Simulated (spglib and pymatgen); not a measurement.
```cif
data_Co4Er4Si12
_chemical_formula_sum 'Er4 Co4 Si12'
_space_group_name_H-M_alt 'Cmmm'
_space_group_IT_number 65
_space_group_name_Hall '-C 2 2'
_cell_length_a 3.92065
_cell_length_b 21.03994
_cell_length_c 3.93944
_cell_angle_alpha 90.000
_cell_angle_beta 90.000
_cell_angle_gamma 90.000
loop_
_atom_site_label
_atom_site_type_symbol
_atom_site_symmetry_multiplicity
_atom_site_Wyckoff_symbol
_atom_site_fract_x
_atom_site_fract_y
_atom_site_fract_z
_atom_site_occupancy
Er1 Er 4 j 0.50000 0.16887 0.50000 1
Co1 Co 4 i 0.00000 0.10937 0.00000 1
Si1 Si 4 j 0.50000 0.44385 0.50000 1
Si2 Si 4 i 0.00000 0.21586 0.00000 1
Si3 Si 4 i 0.00000 0.44368 0.00000 1
```

### Question
Do the factor-group analysis of the Γ-point phonons.

### Answer
Point group mmm, 10 atoms in the primitive cell, 30 modes. Γ = 5Ag + 5B1g + 5B3g + 5B1u + 5B2u + 5B3u. Acoustic: B1u + B2u + B3u. IR active: 4B1u + 4B2u + 4B3u. Raman active: 5Ag + 5B1g + 5B3g. Silent: none. (Labels as in phonopy's character tables, standard setting.)

### Question
Can this crystal be polar, piezoelectric or chiral, and how many independent tensor components has it?

### Answer
Point group: mmm
Centre of inversion: yes
Chiral (Sohncke) group: no
Spontaneous polarisation: forbidden
Dielectric tensor: 3 independent; non-zero ε11, ε22, ε33
Piezoelectric tensor: all zero
Elastic tensor: 9 independent; non-zero C11, C12, C13, C22, C23, C33, C44, C55, C66

(Cartesian frame: a along x, b in the xy plane; Voigt indices.)

Structure: Materials Project mp-1205515, relaxed with DFT. (spglib and pymatgen; tolerance 0.01 Å.)
